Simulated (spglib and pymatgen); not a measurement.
```yaml
crystal:
  lattice:
    - [-3.72810, 3.72810, 3.72810]
    - [3.72810, -3.72810, 3.72810]
    - [3.72810, 3.72810, -3.72810]
  atoms:
    - { symbol: Dy, position: [0.00000, 0.00000, 0.00000] }
    - { symbol: Fe, position: [0.00000, 0.00000, 0.50000] }
    - { symbol: Fe, position: [0.50000, 0.50000, 0.50000] }
    - { symbol: Fe, position: [0.00000, 0.50000, 0.00000] }
    - { symbol: Fe, position: [0.50000, 0.00000, 0.00000] }
    - { symbol: Cu, position: [0.50000, 0.00000, 0.50000] }
    - { symbol: Cu, position: [0.50000, 0.50000, 0.00000] }
    - { symbol: Cu, position: [0.00000, 0.50000, 0.50000] }
    - { symbol: O, position: [0.16430, 0.85675, 0.69245] }
    - { symbol: O, position: [0.83570, 0.14325, 0.30755] }
    - { symbol: O, position: [0.16430, 0.47185, 0.30755] }
    - { symbol: O, position: [0.83570, 0.52815, 0.69245] }
    - { symbol: O, position: [0.69245, 0.16430, 0.85675] }
    - { symbol: O, position: [0.30755, 0.83570, 0.14325] }
    - { symbol: O, position: [0.30755, 0.16430, 0.47185] }
    - { symbol: O, position: [0.69245, 0.83570, 0.52815] }
    - { symbol: O, position: [0.85675, 0.69245, 0.16430] }
    - { symbol: O, position: [0.14325, 0.30755, 0.83570] }
    - { symbol: O, position: [0.47185, 0.30755, 0.16430] }
    - { symbol: O, position: [0.52815, 0.69245, 0.83570] }
```

**Question.** Write the same structure as an XYZ file.

**Answer.** 
```xyz
20
Lattice="-3.7281 3.7281 3.7281 3.7281 -3.7281 3.7281 3.7281 3.7281 -3.7281" Properties=species:S:1:pos:R:3 pbc="T T T"
Dy     0.0000     0.0000     0.0000
Fe     1.8640     1.8640    -1.8640
Fe     1.8640     1.8640     1.8640
Fe     1.8640    -1.8640     1.8640
Fe    -1.8640     1.8640     1.8640
Cu     0.0000     3.7281     0.0000
Cu     0.0000     0.0000     3.7281
Cu     3.7281     0.0000     0.0000
O      5.1630     0.0000     1.2251
O     -1.4349     3.7281     2.5030
O      2.2932     0.0000     1.2251
O      1.4349     3.7281     2.5030
O      1.2251     5.1630     0.0000
O      2.5030    -1.4349     3.7281
O      1.2251     2.2932     0.0000
O      2.5030     1.4349     3.7281
O      0.0000     1.2251     5.1630
O      3.7281     2.5030    -1.4349
O      0.0000     1.2251     2.2932
O      3.7281     2.5030     1.4349
```

The structure is the DFT-relaxed one (GGA, GGA+U or r2SCAN) of Materials Project entry mp-1189224. Analysis: spglib and pymatgen, 0.01 Å.
